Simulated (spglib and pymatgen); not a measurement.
An unreduced description of a crystal follows.

```
CELL_PARAMETERS angstrom
     -6.11123     6.07534    -0.29610
      6.72091     0.11298     5.40010
      1.72641    14.05981     1.76677
ATOMIC_POSITIONS crystal
  Au 0.45406 0.74677 0.85497
  Au 0.63152 0.19841 0.12915
  Au 0.40570 0.47259 0.62915
  Au 0.67988 0.47259 0.35497
  Dy 0.02887 0.75619 0.00598
  Dy 0.21743 0.44475 0.50598
  Dy 0.34031 0.75619 0.69454
  Dy 0.54279 0.97259 0.99206
  Dy 0.15175 0.06763 0.19454
  Dy 0.74527 0.18899 0.28958
  Dy 0.93383 0.87755 0.78958
  Dy 0.05671 0.18899 0.97814
  Dy 0.86815 0.50043 0.47814
  Dy 0.04279 0.97259 0.49206
  Sb 0.79279 0.47259 0.74206
  Sb 0.29279 0.47259 0.24206
```

Question: Determine the space group and list the independent atoms.

Answer: Tetragonal, point group 4/mmm, Pearson symbol tI32; the primitive cell holds 16 atoms. Sites, in one of the equivalent choices of origin:

Space group I4/mcm (No. 140); a = b = 8.0447 Å, c = 12.9593 Å, α = β = γ = 90.00°

| atom | site | symmetry | x | y | z |
|---|---|---|---|---|---|
| Dy | 4c | 4/m.. | 0.0000 | 0.0000 | 0.0000 |
| Dy | 16l | ..m | 0.3443 | 0.1557 | 0.1418 |
| Sb | 4a | 422 | 0.0000 | 0.0000 | 0.2500 |
| Au | 8h | m.2m | 0.1371 | 0.3629 | 0.0000 |

The structure is the DFT-relaxed one (GGA, GGA+U or r2SCAN) of Materials Project entry mp-1181498. By spglib and pymatgen, symprec 0.01 Å.
